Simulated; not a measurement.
Output of an unnamed-code run (abridged):

```
WARN basis.ecutwfc = 420 eV, the default
Pseudopotentials: kind: paw
Pseudopotential: Ba, paw, valence charge 10
Crystal: 2 atoms, lattice volume = 381.102 Å³
Basis set: ecut = 420 eV, 7457 PW (Γ)
Bands: 14, of which v1, the nominal top of the filled ones, is band 10 counted from 1 (9 counted from 0)
Symmetry: 16 space group operations
Space group: P4/nmm (ITA 129), of the structure as read, at distance tolerance 7.3e-5 Å
k-points: 6 of 25
PAW frozen core: Ba, regenerated for the run's functional, and the local potential with it
Initial density: superposition of atomic densities (neutral atoms: chi_scale 0, normalization atom)
Initial wavefunctions: pseudopotential atomic-orbital guess
Eigensolver: davidson
Functional: x = slater, c = lda
SCF iter   1: F=—  HF=-11558.585584 eV  |F-HF|=—  |Δ(HF+E_count)|=         —  Δρ=7.10e-3  dr2=2.19e0  ethr=3.10e-3  ⟨swp⟩=7.2  Hψ=603  notcnv=0
all-band conjugate gradients solve this SCF's bands
preconditioner: auto → LDOS
SCF iter   2: F=—  HF=-11557.997479 eV  |F-HF|=—  |Δ(HF+E_count)|=   5.88e-1  Δρ=2.89e-3  dr2=3.63e-2  ethr=3.10e-3  ⟨swp⟩=3.7  Hψ=197  notcnv=0
SCF iter   3: F=—  HF=-11558.007286 eV  |F-HF|=—  |Δ(HF+E_count)|=   9.81e-3  Δρ=1.55e-3  dr2=2.15e-2  ethr=1.82e-4  ⟨swp⟩=2.2  Hψ=157  notcnv=0
SCF iter   4: F=—  HF=-11558.001678 eV  |F-HF|=—  |Δ(HF+E_count)|=   5.61e-3  Δρ=2.71e-4  dr2=1.02e-3  ethr=1.07e-4  ⟨swp⟩=2.0  Hψ=131  notcnv=0
SCF iter   5: F=—  HF=-11558.002158 eV  |F-HF|=—  |Δ(HF+E_count)|=   4.80e-4  Δρ=9.75e-5  dr2=2.75e-4  ethr=5.09e-6  ⟨swp⟩=3.2  Hψ=165  notcnv=0
SCF iter   6: F=—  HF=-11558.002117 eV  |F-HF|=—  |Δ(HF+E_count)|=   4.08e-5  Δρ=2.39e-5  dr2=1.37e-5  ethr=1.38e-6  ⟨swp⟩=1.8  Hψ=93  notcnv=0
SCF iter   7: F=—  HF=-11558.002100 eV  |F-HF|=—  |Δ(HF+E_count)|=   1.72e-5  Δρ=4.45e-6  dr2=2.79e-7  ethr=6.86e-8  ⟨swp⟩=2.0  Hψ=109  notcnv=0
SCF iter   8: F=-11558.002100 eV  HF=-11558.002100 eV  |F-HF|=4.99e-9  |Δ(HF+E_count)|=   1.51e-8  Δρ=1.14e-6  dr2=2.04e-8  ethr=5.00e-10  ⟨swp⟩=8.0  Hψ=519  notcnv=0
SCF 1 converged in 8 iterations: F = -11558.002100 eV  dr2 = 2.04e-8
SCF converged after 8 iterations
Free energy (F): -11558.002100 eV
Harris-Foulkes:  -11558.002100 eV  (|F-HF|=4.99e-9)
Internal energy: -11557.858357 eV  (E = F + TS)
E sigma→0 (E₀):  -11557.930229 eV
Entropy (-TS):   -0.143743 eV (-71.871 meV/atom)
Fermi energy:    0.318528 eV
--- Per-component energies (eV) ---
  E_band       = -289.680125
  E_kinetic    = 310.878515
  E_local      = -2412.723988  (includes V_loc(G=0)·N_el)
  E_nonlocal   = 192.160410
  E_hartree    = 978.376185
  E_xc         = -386.259172
  E_vxc        = -248.258998  (∫ρ·V_xc dr)
  E_paw        = -10054.698782  (= ΣΔE_a)
  E_vpaw       = -88.493734  (= ΣTr[D̂ρ^β])
  E_aug_tail   = -0.000007  (compensation charges beyond the density's cutoff)
  E_ewald      = -186.156558
  E_core_change = 0.565040  (= ΣΔE_core)
  E_smearing   = -0.143743  (= −TS)
  E_closure    = -0.000000  (closes the sum)
  Σ components = -11558.002100   (vs F -11558.002100, Δ=0.00e0)
--- Forces (eV/Å), atoms counted from 1 ---
  atom   1  Ba     0.00000000     0.00000000    -0.03663034
  atom   2  Ba     0.00000000     0.00000000     0.03663034
  max |Σ_I F_I| component: 0.00e0 eV/Å
--- Stress (GPa, compression-positive) ---
       -0.911459       0.000000       0.000000
        0.000000      -0.911459       0.000000
        0.000000       0.000000      -0.030341
  P = ⅓ Tr σ = -0.6178 GPa (-6.178 kbar)
  The stress holds the Pulay correction. Without it, at fixed plane waves, as pw.x and ABINIT print it: P = -0.6189 GPa
--- Band table (eV; the first three rows and the last of 6) ---
  k-point 0: bands = ["-29.2345", "-29.2052", "-14.4298", "-14.3001", "-14.2955", "-14.2955", "-14.1588", "-14.1588", "-1.7675", "-0.2872", "0.2299", "0.9554", "1.1736", "1.8008"]
  k-point 1: bands = ["-29.2310", "-29.2073", "-14.4286", "-14.3618", "-14.2810", "-14.2513", "-14.1796", "-14.1703", "-1.4645", "-0.1523", "0.3944", "1.0663", "1.1304", "1.6954"]
  k-point 2: bands = ["-29.2227", "-29.2136", "-14.4275", "-14.4117", "-14.2443", "-14.2294", "-14.2121", "-14.2020", "-0.7321", "-0.1749", "0.7300", "0.8203", "1.4448", "1.4661"]
  k-point 5: bands = ["-29.2178", "-29.2150", "-14.3983", "-14.3690", "-14.3587", "-14.3199", "-14.1856", "-14.1818", "-0.0005", "0.2721", "0.6331", "0.6904", "1.2341", "1.6157"]
```

The structure:

```xyz
2
Lattice="5.1249 0.0000 0.0000 0.0000 5.1249 0.0000 0.0000 0.0000 14.5100" Properties=species:S:1:pos:R:3 pbc="T T T"
Ba     0.0000     0.0000     8.5100
Ba     2.5625     2.5625     6.0000
```

Problem. What input produced this log?

Solution. Other spellings and defaults could give the same log, and not every line can be read from it. The input that was run (DFT, LDA (PW92), plane waves, PAW files made with PBE):

Input for the unnamed code:
```yaml
# Ba
crystal:
  lattice:
    - [5.124918, 0.000000, 0.000000]
    - [0.000000, 5.124918, 0.000000]
    - [0.000000, 0.000000, 14.510000]
  atoms:
    - { symbol: Ba, position_ang: [0.000000, 0.000000, 8.509999] }
    - { symbol: Ba, position_ang: [2.562459, 2.562459, 6.000001] }
kpoints:
  mp_grid: { grid: [5, 5, 1] }
hamiltonian:
  xc: lda
  pseudopotentials: { paw: { folder: ./paw }, kind: paw }
scf:
  occupations: { method: fermi_dirac, width: 0.1 }
output:
  forces: true
  eigenvalues: true
  stress: true
```

The starting cell has typed, rounded lattice constants, without a prior relaxation at this level. The slab is cut from that crystal, and its faces are unrelaxed. Its lattice was rescaled in the plane by a random factor within 2.5 % of one.

The unnamed code is a quantum-chemistry and plane-wave program.
